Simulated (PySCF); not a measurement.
Gas-phase reaction: SiH3 + 4 C3H4 (propyne) ⇌ H3SiCCH + 5 C2H3 (vinyl)

Computed with PySCF and rigid-rotor harmonic-oscillator thermochemistry at 1 bar. † marks an energy on the PBE0/def2-TZVP geometry and frequencies; other levels use their own. 6-31G* has spherical d functions here. Open shells (unrestricted): SiH3 (multiplicity 2), C2H3 (vinyl) (multiplicity 2); the rest are closed-shell singlets. B3LYP is the form with VWN-RPA correlation. The harmonic model lacks anharmonicity and excited electronic states, which grow with temperature; levels with a mode under 35 cm⁻¹ are left out.

```json
[
 {"level": "B3LYP/6-31G*", "ΔE electronic, kJ": "788", "ΔH°(298 K), kJ": "749", "ΔS°(298 K), J/K": "228", "ΔG°(800 K), kJ": "565"},
 {"level": "PBE0/def2-QZVP†", "ΔE electronic, kJ": "786", "ΔH°(298 K), kJ": "746", "ΔS°(298 K), J/K": "233", "ΔG°(800 K), kJ": "558"},
 {"level": "PBE0/def2-SVP†", "ΔE electronic, kJ": "805", "ΔH°(298 K), kJ": "765", "ΔS°(298 K), J/K": "233", "ΔG°(800 K), kJ": "576"},
 {"level": "r2SCAN/def2-TZVP†", "ΔE electronic, kJ": "733", "ΔH°(298 K), kJ": "693", "ΔS°(298 K), J/K": "233", "ΔG°(800 K), kJ": "504"},
 {"level": "LDA/def2-TZVP†", "ΔE electronic, kJ": "922", "ΔH°(298 K), kJ": "883", "ΔS°(298 K), J/K": "233", "ΔG°(800 K), kJ": "694"},
 {"level": "ωB97M-V/def2-TZVP†", "ΔE electronic, kJ": "821", "ΔH°(298 K), kJ": "781", "ΔS°(298 K), J/K": "233", "ΔG°(800 K), kJ": "592"}
]
```
ΔH° is lowest at r2SCAN/def2-TZVP† and highest at LDA/def2-TZVP†. No reference value is set beside these.
